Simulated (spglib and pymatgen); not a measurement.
```cif
data_Li4Mn8N12
_chemical_formula_sum 'Li4 Mn8 N12'
_space_group_name_H-M_alt 'Cmc21'
_space_group_IT_number 36
_space_group_name_Hall 'C 2c -2'
_cell_length_a 9.45156
_cell_length_b 5.48558
_cell_length_c 4.95189
_cell_angle_alpha 90.000
_cell_angle_beta 90.000
_cell_angle_gamma 90.000
loop_
_atom_site_label
_atom_site_type_symbol
_atom_site_symmetry_multiplicity
_atom_site_Wyckoff_symbol
_atom_site_fract_x
_atom_site_fract_y
_atom_site_fract_z
_atom_site_occupancy
Li1 Li 4 a 0.00000 0.33444 0.46113 1
Mn1 Mn 8 b 0.33095 0.33835 0.48961 1
N1 N 8 b 0.19030 0.14711 0.35597 1
N2 N 4 a 0.00000 0.71928 0.41973 1
```

Task: List the strongest reflections for neutron radiation (λ = 1.5401 Å).

Result: Simulated powder pattern, neutron, λ = 1.5401 Å (kinematic, ideal powder, no thermal factors, coherent scattering alone; the 30 strongest lines at most, above 1 %, up to 2θ = 90°):

| 2θ (°) | d (Å) | I/Imax (%) | hkl |
|---|---|---|---|
| 32.74 | 2.732 | 3.8 | (310) |
| 36.24 | 2.476 | 21 | (002) |
| 37.44 | 2.399 | 47 | (021) |
| 37.56 | 2.392 | 100 | (311) |
| 38.04 | 2.363 | 4.3 | (400) |
| 41.11 | 2.193 | 7.2 | (202) |
| 42.19 | 2.139 | 12 | (221) |
| 49.54 | 1.838 | 4.8 | (022) |
| 49.64 | 1.835 | 11 | (312) |
| 54.29 | 1.688 | 6.8 | (131) |
| 59.20 | 1.559 | 3.8 | (113) |
| 64.12 | 1.451 | 4.0 | (422) |
| 64.20 | 1.449 | 5.2 | (512) |
| 65.98 | 1.414 | 5.9 | (023) |
| 66.06 | 1.413 | 15 | (313) |
| 69.27 | 1.355 | 4.5 | (223) |
| 70.59 | 1.333 | 18 | (332) |
| 70.82 | 1.329 | 7.5 | (602) |
| 71.27 | 1.322 | 11 | (041) |
| 71.56 | 1.317 | 6.1 | (240) |
| 71.58 | 1.317 | 20 | (621) |
| 74.63 | 1.270 | 8.1 | (531) |
| 74.83 | 1.267 | 9.7 | (711) |
| 76.93 | 1.238 | 8.2 | (004) |
| 78.85 | 1.213 | 5.2 | (513) |
| 79.87 | 1.200 | 4.4 | (042) |
| 80.03 | 1.198 | 5.9 | (204) |
| 82.94 | 1.163 | 10 | (242) |
| 83.11 | 1.161 | 8.2 | (532) |
| 86.14 | 1.128 | 7.7 | (314) |

Coordinates from mp-1245623 of the Materials Project (computed, not measured). Worked out with spglib and pymatgen to 0.01 Å.
